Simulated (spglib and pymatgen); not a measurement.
**ErTl(WO4)2 structure problem**

Space group C2/c (No. 15); a = 10.694 Å, b = 10.417 Å, c = 7.479 Å, α = γ = 90.00°, β = 130.61°

| atom | site | symmetry | x | y | z |
|---|---|---|---|---|---|
| Er | 4e | 2 | 0.0000 | 0.2270 | 0.2500 |
| Tl | 4e | 2 | 0.0000 | 0.2067 | 0.7500 |
| W | 8f | 1 | 0.1973 | 0.4982 | 0.2303 |
| O | 8f | 1 | 0.3099 | 0.0719 | 0.0572 |
| O | 8f | 1 | 0.2793 | 0.3427 | 0.3775 |
| O | 8f | 1 | 0.0222 | 0.3912 | 0.4673 |
| O | 8f | 1 | 0.1280 | 0.0850 | 0.1916 |

### Question
Which lines does a powder of this crystal give with Cu Kα radiation (λ = 1.54184 Å)?

### Answer
Simulated powder pattern, Cu Kα, λ = 1.54184 Å (kinematic, ideal powder, no thermal factors, no anomalous dispersion; the 30 strongest lines at most, above 1 %, up to 2θ = 90°):

| 2θ (°) | d (Å) | I/Imax (%) | hkl |
|---|---|---|---|
| 27.87 | 3.202 | 100 | (220) |
| 27.95 | 3.192 | 28 | (130) |
| 28.28 | 3.156 | 26 | (-3 1 2) |
| 29.44 | 3.034 | 99 | (-2 2 2) |
| 31.51 | 2.839 | 46 | (002) |
| 33.64 | 2.664 | 20 | (-4 0 2) |
| 34.24 | 2.619 | 20 | (310) |
| 34.44 | 2.604 | 21 | (040) |
| 36.58 | 2.457 | 7.0 | (-1 3 2) |
| 44.65 | 2.030 | 8.6 | (400) |
| 47.37 | 1.919 | 24 | (042) |
| 48.03 | 1.894 | 13 | (132) |
| 48.80 | 1.866 | 12 | (-4 0 4) |
| 48.91 | 1.862 | 10 | (-4 4 2) |
| 50.30 | 1.814 | 17 | (-5 3 2) |
| 51.85 | 1.763 | 16 | (-3 5 2) |
| 52.97 | 1.729 | 14 | (222) |
| 55.68 | 1.651 | 16 | (350)+(-2 6 1) |
| 55.76 | 1.649 | 21 | (-2 2 4) |
| 57.76 | 1.596 | 5.8 | (260) |
| 57.86 | 1.594 | 10 | (-5 3 4) |
| 58.65 | 1.574 | 6.4 | (-2 6 2) |
| 61.09 | 1.517 | 7.1 | (-4 4 4) |
| 62.91 | 1.477 | 6.6 | (-7 1 4) |
| 63.22 | 1.471 | 9.8 | (530) |
| 67.87 | 1.381 | 5.9 | (-3 5 4) |
| 77.59 | 1.230 | 6.4 | (352) |
| 78.43 | 1.219 | 7.9 | (-5 7 2) |
| 78.90 | 1.213 | 6.0 | (-7 5 4) |
| 84.62 | 1.145 | 5.9 | (-5 7 4) |

The structure is the DFT-relaxed one (GGA, GGA+U or r2SCAN) of Materials Project entry mp-1213014. (spglib and pymatgen; tolerance 0.01 Å.)
